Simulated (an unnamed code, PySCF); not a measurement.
Gas-phase reaction (SMILES): CO[Si](O)(OC)OC + N (NH3) -> CO[Si](N)(OC)OC + O (H2O); ammonia cleaves one Si-O bond, a model of a ligand-exchange step.

Geometries: B3LYP-D3(BJ)/def2-TZVP minima from the unnamed code, one conformer each, not searched for the lowest. Valence correlation only, unless marked. No spin-orbit coupling. No relativistic terms. Basis-set limits of correlation are two-point, X^-3; Hartree-Fock from the larger set. [CCSD(T)-MP2]/basis is that difference in the basis named. Thermal terms are rigid-rotor harmonic-oscillator values from B3LYP-D3(BJ) frequencies (unnamed code or PySCF) at 298.15 K and 1 atm. 1 Eh = 627.5095 kcal/mol.

```json
[
 {"species": "CO[Si](O)(OC)OC", "E, RI-MP2/CBS(cc-pV(T+d)Z,cc-pV(Q+d)Z)+[CCSD(T)-MP2]/cc-pV(T+d)Z (unnamed code) (Eh)": "-710.11904", "E, PBE0-D4/def2-TZVPD (unnamed code + dftd4) (Eh)": "-710.51404", "H - E (Eh)": "0.15597"},
 {"species": "N (NH3)", "E, RI-MP2/CBS(cc-pV(T+d)Z,cc-pV(Q+d)Z)+[CCSD(T)-MP2]/cc-pV(T+d)Z (unnamed code) (Eh)": "-56.50668", "E, PBE0-D4/def2-TZVPD (unnamed code + dftd4) (Eh)": "-56.51535", "H - E (Eh)": "0.03799"},
 {"species": "CO[Si](N)(OC)OC", "E, RI-MP2/CBS(cc-pV(T+d)Z,cc-pV(Q+d)Z)+[CCSD(T)-MP2]/cc-pV(T+d)Z (unnamed code) (Eh)": "-690.23005", "E, PBE0-D4/def2-TZVPD (unnamed code + dftd4) (Eh)": "-690.63050", "H - E (Eh)": "0.16809"},
 {"species": "O (H2O)", "E, RI-MP2/CBS(cc-pV(T+d)Z,cc-pV(Q+d)Z)+[CCSD(T)-MP2]/cc-pV(T+d)Z (unnamed code) (Eh)": "-76.37659", "E, PBE0-D4/def2-TZVPD (unnamed code + dftd4) (Eh)": "-76.38102", "H - E (Eh)": "0.02495"}
]
```

### Question
Work out ΔE and ΔH at 298.15 K at the first level, then ΔH at the second.

### Answer

1. ΔE = [(-690.23005) + (-76.37659)] - [(-710.11904) + (-56.50668)] = 0.01908 Eh = 12.0 kcal/mol at RI-MP2/CBS(cc-pV(T+d)Z,cc-pV(Q+d)Z)+[CCSD(T)-MP2]/cc-pV(T+d)Z.
2. The terms H - E add up to -0.00092 Eh, so ΔH = (0.01908 + (-0.00092))×627.5095 = 11.4 kcal/mol.
3. At PBE0-D4/def2-TZVPD the same steps give ΔE = 11.2 and ΔH = 10.6 kcal/mol, a shift of -0.8 from the first level.
4. These values are not checked against measurement here, since the tables used lack a sound gas-phase enthalpy of formation for at least one species.
